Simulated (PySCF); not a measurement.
Gas-phase reaction: 2 AlCl2 + AlH3 + CH2Cl2 = Al(CH3)Cl2 + 2 AlHCl2

Computed with PySCF and rigid-rotor harmonic-oscillator thermochemistry at 1 bar. † marks an energy on the PBE0/def2-TZVP geometry and frequencies; other levels use their own. MP2 and CCSD(T) freeze the core. 6-31G* has spherical d functions here. Open shells (unrestricted): AlCl2 (multiplicity 2); the rest are closed-shell singlets. B3LYP is the form with VWN-RPA correlation. Methyl groups turn as free rotors in Al(CH3)Cl2. AlH3, Al(CH3)Cl2, AlHCl2: computed as isolated molecules; such fragments, hydroxides, amides, oligomers or adducts are transient or little studied in the gas. MP2 isn't extrapolated to the basis-set limit; its ΔH°(298 K) is -748.5 kJ in def2-SVP and -737.8 kJ in def2-TZVPP. CCSD(T) isn't extrapolated to the basis-set limit; its ΔH°(298 K) is -736.3 kJ in def2-SVP and -728.3 kJ in def2-TZVPP. The harmonic model lacks anharmonicity and excited electronic states, which grow with temperature; levels with a mode under 35 cm⁻¹ are left out.

| level | ΔE electronic, kJ | ΔH°(298 K), kJ | ΔS°(298 K), J/K | ΔG°(1000 K), kJ |
|---|---|---|---|---|
| B3LYP/def2-TZVP† | -709 | -698 | -146 | -558 |
| BLYP/def2-TZVP† | -685 | -674 | -146 | -533 |
| CCSD(T)/def2-SVP† | -748 | -736 | -146 | -596 |
| CCSD(T)/def2-TZVPP† | -740 | -728 | -146 | -588 |
| HF/6-31G* | -665 | -654 | -147 | -512 |
| M06-2X/def2-TZVP† | -727 | -715 | -146 | -575 |
| MP2/def2-TZVPP† | -749 | -738 | -146 | -597 |
| PBE0/def2-QZVP† | -710 | -698 | -146 | -558 |
| PBE0/def2-TZVP | -709 | -697 | -146 | -557 |
| ωB97X-V/def2-TZVP† | -746 | -734 | -146 | -594 |
ΔH° is lowest at MP2/def2-TZVPP† and highest at HF/6-31G*. No reference value is set beside these.
